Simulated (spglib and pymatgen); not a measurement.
ZrIr: a form to analyse

ZrIr: cubic, a = 3.3173 Å, b = 3.3173 Å, c = 3.3173 Å, α = 90.00°, β = 90.00°, γ = 90.00°.

Q: Compute d for (122) and (213) and their interplanar angle.

A: d(122) = 1.106 Å, d(213) = 0.887 Å, angle between normals 27.0°; both lie in the zone [4 1 -3].

Q: Give the spacings of the planes (1 2 -2) and (230) and the angle between them.

A: d(1 2 -2) = 1.106 Å, d(230) = 0.920 Å, angle between normals 42.3°; both lie in the zone [6 -4 -1].

Q: Give the spacings of the planes (313) and (031) and the angle between them.

A: d(313) = 0.761 Å, d(031) = 1.049 Å, angle between normals 64.2°; both lie in the zone [-8 -3 9].

Coordinates from mp-11484 of the Materials Project (computed, not measured). (spglib and pymatgen; tolerance 0.01 Å.)
